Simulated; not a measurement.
# ZnHOF (Pnma): excitons and absorption by GW and BSE

How strongly are electron and hole bound in ZnHOF (Pnma), and what does that do to ε₂?

Main program and level: unnamed code; G0W0 and the Bethe-Salpeter equation on PBE, plane waves, PAW.

## Step 1: Set-up

Symmetry: Pnma, No. 62, orthorhombic system. The conventional cell has a = 10.228 Å, b = 3.112 Å, c = 4.716 Å, α = 90.00°, β = 90.00°, γ = 90.00°. Nearest to Zn lie 3 O at 2.03 to 2.09 Å and 3 F at 2.10 to 2.14 Å. H has 1 O at 0.98 Å nearest. O has 1 H at 0.98 Å and 3 Zn at 2.03 to 2.09 Å nearest. F has 1 H at 1.77 Å and 3 Zn at 2.10 to 2.14 Å nearest. Farther neighbours and most contacts between anions are not listed.

Geometry: measured cell, ions relaxed with PBE. The runs that relaxed it are not among those shown.

## Step 2: G0W0 for the gap opening

G0W0 replaces the xc potential by the self-energy, built once from these orbitals. Only a window of levels is corrected, while the sums run over the empty bands that the input names. This step takes PAW set soft_1 files.

This step: G0W0 on PBE, plane waves, PAW; PAW set soft_1.

File input.yaml:

```yaml
crystal:
  lattice:
    - [10.228, 0.0, 0.0]
    - [0.0, 3.1125, 0.0]
    - [0.0, 0.0, 4.7165]
  atoms:
    - { symbol: Zn, position: [0.1282184739, 0.75, 0.524912331] }
    - { symbol: Zn, position: [0.3717815261, 0.25, 0.024912331] }
    - { symbol: Zn, position: [0.6282184739, 0.75, 0.975087669] }
    - { symbol: Zn, position: [0.8717815261, 0.25, 0.475087669] }
    - { symbol: H, position: [0.9141167078, 0.75, 0.9037693427] }
    - { symbol: H, position: [0.5858832922, 0.25, 0.4037693427] }
    - { symbol: H, position: [0.4141167078, 0.75, 0.5962306573] }
    - { symbol: H, position: [0.0858832922, 0.25, 0.0962306573] }
    - { symbol: O, position: [0.4418459365, 0.75, 0.795157278] }
    - { symbol: O, position: [0.0581540635, 0.25, 0.295157278] }
    - { symbol: O, position: [0.9418459365, 0.75, 0.704842722] }
    - { symbol: O, position: [0.5581540635, 0.25, 0.204842722] }
    - { symbol: F, position: [0.1935687898, 0.25, 0.8019459431] }
    - { symbol: F, position: [0.3064312102, 0.75, 0.3019459431] }
    - { symbol: F, position: [0.6935687898, 0.25, 0.6980540569] }
    - { symbol: F, position: [0.8064312102, 0.75, 0.1980540569] }
kpoints:
  mp_grid: { grid: [2, 4, 4] }
hamiltonian:
  xc: pbe
  pseudopotentials: { kind: paw, paw: { folder: soft_1 } }
scf:
  occupations: { method: fixed }
gw:
  n_empty_bands: 690
  ecut_chi: 160.0
  qp_bands: [v4, c4]
  qp_kpoints: band_edges
  screening: { model: contour_deformation }
```

Started as:

```console
$ dft run input.yaml --threads 2 --pin off --max-ram 92160MiB --backend cuda --events-out ev --progress --plain --runs-dir out --devices 1 --max-vram 13GiB
```

Numbers of over 12 decimals in the logs are rounded to 6 here.

The program printed:

```text
GPUs: using 1 of 1 available (devices: 1).
Engine: dft, x86_64-unknown-linux-gnu
Pseudopotentials: kind: paw
Pseudopotential: Zn, paw, valence charge 12, recommended cutoff 420 eV (normal), soft_1/Zn.paw
Pseudopotential: H, paw, valence charge 1, recommended cutoff 420 eV (normal), soft_1/H.paw
Pseudopotential: O, paw, valence charge 6, recommended cutoff 420 eV (normal), soft_1/O.paw
Pseudopotential: F, paw, valence charge 7, recommended cutoff 420 eV (normal), soft_1/F.paw
Functional definition: PBE
  parameter kappa = 0.804
  parameter beta = 0.066725
  exchange = pbe_x(kappa = kappa, mu = beta*pi^2/3)
  correlation = pbe_c(beta = beta)
device memory: the entry about to start is reckoned to put 2.2 GiB on a device that reports 26.0 GiB free (of which the cap on the GPU budget leaves the run 13.0 GiB)
GPU FFT provider: cuFFT
GPU libraries: cuBLAS 13.8.2, cuFFT 12.4.0, cuSOLVER 12.3.4
Crystal: 16 atoms, lattice volume = 150.148 Å³
Basis set: ecut = 420 eV, 2935 PW (Γ)
Bands: 68, of which v1, the nominal top of the filled ones, is band 52 counted from 1 (51 counted from 0)
Symmetry: 8 space group operations
Space group: Pnma (ITA 62), of the structure as read, at distance tolerance 5.3e-5 Å
k-points: 18 of 32
Non-local potential: Zn, projectors of the file, l = 0: 2, l = 1: 2, l = 2: 3, l = 3: 1
Non-local potential: H, projectors of the file, l = 0: 2, l = 1: 1
Non-local potential: O, projectors of the file, l = 0: 2, l = 1: 2, l = 2: 1
Non-local potential: F, projectors of the file, l = 0: 2, l = 1: 2, l = 2: 1
[...]
gw.qp_kpoints: band_edges: 10 of 18 stored k-points solved, in 1 pass; an edge of the gap read off the rows below is read off those points alone
    valence top: of the k-points left out ik 7 came nearest to being solved in a further pass, in band 52 (counted from 1, as in the quasiparticle table): it holds the edge there only if its correction is more favourable than any solved in that band by at least 0.533 eV; those differ by 0.190 eV
    conduction bottom: of the k-points left out ik 3 came nearest to being solved in a further pass, in band 53 (counted from 1, as in the quasiparticle table): it holds the edge there only if its correction is more favourable than any solved in that band by at least 1.803 eV; those differ by 0.654 eV
    ik  band        ε_KS         Σx   Σc(E_QP)       V_xc       Z   E_QP_lin       E_QP  E_QP is
     0    49      4.1826   -36.2377     5.7448   -28.6952  0.7784     2.3392     2.3849  root
     0    50      4.3496   -35.4858     5.6244   -28.0960  0.7786     2.5402     2.5842  root
     0    51      4.6118   -33.3996     5.2296   -26.5349  0.7792     2.9408     2.9768  root
     0    52      4.6822   -33.4035     5.2142   -26.5771  0.7794     3.0355     3.0700  root
     0    53      7.4080    -9.5414    -3.5813   -14.0946  0.8479     8.3864     8.3800  root
     0    54      9.7264   -11.6910    -3.6067   -16.5569  0.8259    11.0004    10.9856  root
     0    55     10.1339   -11.6741    -3.6717   -16.6251  0.8283    11.4286    11.4132  root
     0    56     12.1429   -10.3577    -4.3019   -16.1192  0.8225    13.6281    13.6023  root
[...]
17    53     11.9615   -11.3272    -4.3681   -17.3098  0.8214    13.6066    13.5760  root
    17    54     11.9615   -11.3272    -4.3681   -17.3098  0.8214    13.6066    13.5760  root
    17    55     11.9615   -11.3272    -4.3681   -17.3098  0.8214    13.6066    13.5760  root
    17    56     11.9615   -11.3272    -4.3681   -17.3098  0.8214    13.6066    13.5760  root
[key lines of the parts left out:]
SCF converged after 11 iterations
Free energy (F): -18847.363648 eV
Fermi energy:    4.682211 eV
```

Elapsed: 48 s, on 1 × NVIDIA H100 80GB HBM3 (shared by 6 runs) with 2 threads of AMD EPYC 7R13 (Zen 3), shared host; peak memory 3.2 GiB.

In the SCF lines HF is the Harris–Foulkes energy and dr2 the Hartree energy of the density residual, in eV; the loop may stop once dr2 is under the threshold and the program's other checks hold. Hψ counts applications of the Hamiltonian.

This step gave:

* bands summed: 742
* RPA ε∞ on this mesh (eigenvalues): 2.708, 2.888, 2.944
* plane waves in the screening matrix: 699
* q-points in the mesh: 32
* G0W0 gap on the mesh: 5.310 eV
* k of the valence top: 0, 0, 0
* k of the conduction bottom: 0, 0, 0
* starting gap on the mesh: 2.726 eV
* Z at the valence top: 0.7794
* Z at the conduction bottom: 0.8479
* least direct G0W0 gap on the computed points: 5.310 eV

The gap on the mesh goes from 2.73 eV to 5.31 eV, a correction of +2.58 eV. Between the two edge states, bare exchange in place of the xc potential would open the gap by 11.38 eV, and correlation takes back 8.80 eV.

The least gap on the mesh changes by +2.584 eV; this is taken as a rigid shift (scissors) of the empty bands in the next step.

## Step 3: Excitons and spectrum

Light makes an electron and a hole together. The Bethe-Salpeter equation adds their screened attraction and their exchange, in a window of bands around the gap. The screening is rebuilt for this mesh, statically, with 243 empty bands and 150 eV, which need not match the G0W0 run that gave the shift.

This step: Bethe-Salpeter equation with static RPA screening on PBE, plane waves, PAW; PAW set soft_1.

Edit input.yaml of step 2 so:

```diff
@@ -23,3 +23,3 @@
 kpoints:
-  mp_grid: { grid: [2, 4, 4] }
+  mp_grid: { grid: [2, 6, 4] }
 hamiltonian:
@@ -30,6 +30,14 @@
 gw:
-  n_empty_bands: 690
-  ecut_chi: 160.0
-  qp_bands: [v4, c4]
-  qp_kpoints: band_edges
-  screening: { model: contour_deformation }
+  n_empty_bands: 243
+  ecut_chi: 150
+  qp_bands: [v1, c1]
+  qp_kpoints: []
+  bse:
+    transition_bands: [v31, c6]
+    qp_source: scissors
+    spin: both
+    broadening: 0.15
+    e_max: 11
+    de: 0.1
+    n_excitons: 12
+    scissors: 2.584
```

The program printed:

```text
GPUs: using 1 of 1 available (devices: 1).
[...]
GPU FFT provider: cuFFT
GPU libraries: cuBLAS 13.8.2, cuFFT 12.4.0, cuSOLVER 12.3.4
Crystal: 16 atoms, lattice volume = 150.148 Å³
Basis set: ecut = 420 eV, 2935 PW (Γ)
Bands: 68, of which v1, the nominal top of the filled ones, is band 52 counted from 1 (51 counted from 0)
[... 1 set-up line left out ...]
[...]
k-points: 24 of 48
[...]
GPU buffer pool allocated for 55296 grid points (all kernels)
[...]
SCF iter   1: F=—  HF=-18867.553264 eV  |F-HF|=—  |Δ(HF+E_count)|=         —  Δρ=2.35e-1  dr2=6.96e1  ethr=3.10e-3  ⟨swp⟩=4.4  Hψ=6349  notcnv=0  defer=321
[...]
SCF iter  11: F=-18847.371083 eV  HF=-18847.371083 eV  |F-HF|=3.06e-8  |Δ(HF+E_count)|=   6.00e-7  Δρ=2.97e-6  dr2=1.44e-8  ethr=9.62e-11  ⟨swp⟩=11.4  Hψ=8301  notcnv=0
SCF 1 converged in 11 iterations: F = -18847.371083 eV  dr2 = 1.44e-8
[...]
NSCF: frozen V_eff on 24 k-points, pencils in batches of 32, up to order 272
[...]
NSCF: frozen V_eff on 24 k-points
G₀W₀ screening: q 1/24
[... further progress lines ...]
BSE kernel: spin channel 1/2
BSE solve: spin channel 1/2
BSE kernel: spin channel 2/2
BSE solve: spin channel 2/2
SCF converged after 11 iterations
Free energy (F): -18847.371083 eV
[...]
Internal energy: -18847.371083 eV  (E = F + TS)
E sigma→0 (E₀):  -18847.371083 eV
Fermi energy:    4.679862 eV
[...]
--- Band table (eV; the first three rows and the last of 24) ---
  k-point 0: bands = [... 48 lower, 4.1814, 4.3477, 4.6095, 4.6799, 7.4074, 9.7256, 10.1330, 12.1424, ... 12 higher]
  k-point 1: bands = [... 48 lower, 4.1682, 4.3130, 4.5412, 4.5997, 8.2390, 10.0474, 10.4840, 11.6068, ... 12 higher]
  k-point 2: bands = [... 48 lower, 4.2374, 4.2374, 4.4888, 4.4888, 9.8489, 9.8489, 10.9652, 10.9652, ... 12 higher]
  k-point 23: bands = [... 48 lower, 3.9708, 3.9708, 3.9708, 3.9708, 11.9610, 11.9610, 11.9610, 11.9610, ... 12 higher]
--- G₀W₀: static screening alone, 48 q-points, 243 empty bands' worth ---
[...]
no quasiparticle row is asked (gw.qp_kpoints: []): no self-energy is formed
--- BSE, the full Hamiltonian: transition bands 22..58 (1-based), QP source scissors Δ = 2.5840 eV, η = 0.1500 eV ---
  direct gap over the transition bands E_g = 5.3116 eV
  independent-particle ε₂ (isotropic): the first peak in photon energy that reaches 0.5 of the largest value on the photon grid stands at 8.8000 eV
  singlet: D = 9382 transitions (at most N_k N_v N_c = 48·32·8), matrices of 176.31 MB by symmetry, their asymmetry as assembled 1.83e-17
    solver: dense (9382 poles)
    ε₂ (isotropic): the first peak in photon energy that reaches 0.5 of the largest value on the photon grid stands at 6.0000 eV
    lowest excitons Ω (binding E_g − Ω): Ω1 = 4.5474 eV (0.7641 eV) Ω2 = 4.6143 eV (0.6973 eV) Ω3 = 4.8577 eV (0.4539 eV)
  triplet (exchange-off; dark — its exciton energies are the physical product): D = 9382 transitions (at most N_k N_v N_c = 48·32·8), matrices of 176.31 MB by symmetry, their asymmetry as assembled 1.83e-17
    solver: dense (9382 poles)
[...]
```

The job ended after 87 s (1 × NVIDIA H100 80GB HBM3 (shared by 6 runs) with 2 threads; peak memory 2.6 GiB; 2.5 min of CPU time).

bse_excitons_triplet.tsv:

```text
# bse excitons: channel = triplet (dark — its exciton energies are the physical product), n_excitons = 12 (ranked ascending in energy_ev)
# transition_bands = [22, 58] (1-based inclusive; [v31, c6]), kernel dimension D = 9382 (at most N_k N_v N_c = 48 x 32 x 8), memory of the matrices that symmetry leaves = 176311872 bytes
# qp_source = scissors, shift_ev = 2.584000
# broadening_ev = 0.150000
# hamiltonian = full (excitation and de-excitation coupled)
# exchange_cutoff = none
# solver = dense
# direct_gap_ev = 5.311574
# matrix_asymmetry = 1.834087e-17
# rank	energy_ev	weight_ang2	binding_ev
1	4.501442	0.000000e0	0.810132
2	4.566445	1.006624e0	0.745129
3	4.803747	0.000000e0	0.507827
4	4.965132	0.000000e0	0.346442
5	4.970083	0.000000e0	0.341491
6	5.243571	0.000000e0	0.068003
7	5.288858	6.361850e-1	0.022716
8	5.423447	0.000000e0	-0.111873
9	5.471680	0.000000e0	-0.160106
10	5.504673	0.000000e0	-0.193099
11	5.541460	0.000000e0	-0.229886
12	5.597906	0.000000e0	-0.286332
```

Numbers from this step:

```yaml
rpa_eps_infinity_on_this_mesh_eigenvalues: 2.704, 2.873, 2.881
lowest_singlet_exciton: 4.547 eV
binding_of_the_lowest_state_below_the_direct_gap: 0.7641 eV
first_strong_exciton_over_a_fiftieth_of_the_strongest_listed: 4.614 eV
direct_gap_of_the_transition_levels: 5.312 eV
transitions_in_the_window: 9382
lowest_triplet_exciton: 4.501 eV
triplet_binding: 0.8101 eV
```

The binding is 1.0 times the screened Coulomb term of one mesh cell (0.75 eV), so it is not shown settled.

The lowest singlet stands at 4.547 eV, 0.764 eV under the least direct gap on its mesh.

Singlet. Exciton lines, with heights relative to the strongest:

```csv
position (eV),label,"weight, relative"
4.547,binding 0.764 eV,0.0
4.614,binding 0.697 eV,100
4.858,binding 0.454 eV,0.0
5.024,binding 0.287 eV,0.0
5.034,binding 0.277 eV,0.0
5.312,0.000 eV above the gap,0.0
5.354,0.042 eV above the gap,81
5.457,0.145 eV above the gap,0.0
5.483,0.171 eV above the gap,0.0
5.545,0.234 eV above the gap,0.0
5.602,0.290 eV above the gap,0.0
5.624,0.312 eV above the gap,0.0
```

Labels count from the least direct gap. A state built on deeper or higher bands can be bound though it lies near or above that gap.

The ε₂ has structure finer than the step of the table below, so its rows give means over 0.5 eV, whole bins alone (the curve runs from 0 to 11 eV). Peaks (eV: height): BSE xx 6.00: 4.82, 7.20: 2.97, 8.00: 2.17, 9.30: 1.98; BSE yy 4.60: 0.846, 7.00: 3.28, 7.70: 2.73, 9.40: 2.24; BSE zz 7.60: 1.91, 8.60: 1.43, 10.10: 1.77; no interaction, no local fields xx 6.90: 1.15, 8.00: 1.54, 8.90: 1.93, 10.60: 2.45; no interaction, no local fields yy 9.40: 1.72, 10.60: 2.30.

Lorentzian half-width 0.15 eV; transition window only. Limits: finite bands, cutoff and mesh; d shell near the gap, gap tends to lie low; exciton not shown settled in the k mesh. The ε₂ by photon energy; means over each step:

```csv
photon energy (eV),BSE xx,BSE yy,BSE zz,"no interaction, no local fields xx","no interaction, no local fields yy","no interaction, no local fields zz"
0.5,0.00241,0.00227,0.00138,0.00115,0.00108,7.5e-4
1.0,0.00498,0.00470,0.00282,0.00235,0.00222,0.00152
1.5,0.00789,0.00751,0.00440,0.00364,0.00345,0.00234
2.0,0.0114,0.0110,0.00622,0.00509,0.00485,0.00324
2.5,0.0159,0.0158,0.00842,0.00678,0.00652,0.00424
3.0,0.0221,0.0233,0.0112,0.00882,0.00863,0.00541
3.5,0.0314,0.0379,0.0150,0.0114,0.0115,0.00680
4.0,0.0469,0.0880,0.0204,0.0148,0.0160,0.00853
4.5,0.0770,0.498,0.0291,0.0197,0.0250,0.0108
5.0,0.156,0.364,0.0457,0.0273,0.0713,0.0138
5.5,0.595,0.508,0.0966,0.0409,0.175,0.0183
6.0,3.05,0.578,0.411,0.0730,0.269,0.0263
6.5,1.42,0.904,0.665,0.248,0.342,0.0498
7.0,2.22,2.37,1.39,0.938,0.397,0.151
7.5,1.74,2.22,1.78,0.809,0.402,0.292
8.0,1.82,1.93,1.30,1.22,0.755,0.375
8.5,1.21,1.82,1.28,1.35,1.02,0.695
9.0,1.57,1.77,1.21,1.83,1.27,1.00
9.5,1.76,1.96,1.58,1.47,1.43,1.22
10.0,1.08,1.35,1.65,1.37,1.53,1.19
10.5,1.11,1.09,1.56,2.08,2.14,1.51
```

## Step 4: Outcome

* direct gap of the transition levels: 5.312 eV
* lowest singlet exciton: 4.547 eV (not shown settled in the k mesh)
* binding of the lowest state below the direct gap: 0.764 eV (not shown settled in the k mesh)
* first strong exciton (over a fiftieth of the strongest listed): 4.614 eV (not shown settled in the k mesh)
* lowest triplet exciton: 4.501 eV (not shown settled in the k mesh)
* BSE settings: 2×6×4 mesh, bands v31 to c6, scissors 2.584 eV, screening to 150 eV, broadening 0.15 eV
* known limits: not at the basis limit; d shell near the gap, gap tends to lie low; coarse k mesh

What this shows: The lowest singlet lies at 4.547 eV, 0.764 eV below the direct gap of 5.312 eV; it is dark (under 2 % of the strongest listed), and the first strong state is at 4.614 eV. The lowest triplet lies 46 meV below the lowest singlet, which need not be its partner. Averaged over the axes and within the window, the tallest peak of ε₂ lies at 10.6 eV without the electron-hole interaction and at 7.1 eV with it (not always the same feature), and its height goes from 2.2 to 2.4; the share of the area under ε₂ that lies below the direct gap goes from 1 % (broadening alone) to 3 %. One cell of this mesh carries a screened Coulomb term of about 0.75 eV (Madelung constant of a cube times e² over ε∞ and the supercell's size, a rough estimate for this lattice), and the binding is 1.0 times that, so much of it may be the mesh's own, and it is not shown settled. A rigid shift treats all transitions alike. In the G0W0 table the openings from the upper filled bands to the empty bands at the same k run from +2.58 to +3.50 eV (median +3.12), where the shift is +2.58 eV, so peaks stand off by such differences. Screening is static and electronic alone, with no phonons, and the spectrum holds only transitions inside the band window. The 2×4×4 mesh is coarse for this cell (its supercell is 12 Å along the shortest edge). The RPA ε∞ on it, from the PBE start, is 2.71, 2.89 and 2.94; such meshes misread the long-range screening, most where the gap is narrow. A d shell, filled or nearly so, lies near the gap. One-shot GW converges very slowly in bands there, not always from below, and on a semilocal start the gap tends to come out low; starts rich in exact exchange can overshoot instead.

[Paths, hosts, dates, memory and timing lines, banners, echoed tables and standing remarks are left out of the program output.]

[Logs are printed without paths, hosts, clocks, repeated set-up lines and the standing remarks that a program may print on its own settings, such as how far it seeks lower states.]

[Runs of the session that timed out or met a known fault of the program may be left out.]

[Cells called generated may have been cut or substituted from an entry of the Crystallography Open Database or the Materials Project.]

[Hosts, paths, dates, database ids (printed as entryN), source tags and the programs' standing remarks are cut or masked in the printed files.]
